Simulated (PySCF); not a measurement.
C₂H₃BO₃, SMILES O=C1B(O)OC1.

The structure is a stationary point at PBE0-D3(BJ)/def2-SVP. The structure was generated by enumeration, and PubChem lists no compound with its InChIKey, so it may never have been made. The values are those of a single conformer.

Method: TDDFT-PBE/def2-SVPD in PySCF 2.14.0.

Vertical excitations. The molecule is in vacuum. State labels are in the subgroup Cs.

Question: Give excitation energies, oscillator strengths and character. (An estimate is asked for; the answer gives what the named calculation found.)

Answer: 
```tsv
state	symmetry	energy (eV)	λ (nm)	f	main pairs
S1	A"	2.95	421	0.000	HOMO→LUMO 100 %
S2	A'	5.03	247	0.003	HOMO−1→LUMO 98 %
S3	A'	5.08	244	0.007	HOMO→LUMO+1 100 %
S4	A"	5.62	221	0.000	HOMO−2→LUMO 99 %
S5	A'	6.17	201	0.031	HOMO→LUMO+2 99 %
S6	A'	6.43	193	0.013	HOMO→LUMO+3 98 %
S7	A"	6.56	189	0.018	HOMO→LUMO+4 99 %
S8	A'	6.81	182	0.031	HOMO−3→LUMO 96 %
S9	A"	6.90	180	0.000	HOMO−5→LUMO 98 %
S10	A"	7.02	177	0.001	HOMO−1→LUMO+1 99 %
T1	A"	2.27	545	0	HOMO→LUMO 100 %
T2	A'	4.39	283	0	HOMO−1→LUMO 100 %
T3	A'	5.01	247	0	HOMO→LUMO+1 100 %
T4	A"	5.13	242	0	HOMO−2→LUMO 100 %
```
Triplets are in the Tamm–Dancoff approximation, which puts them higher than full response would, so one can lie above its singlet here.
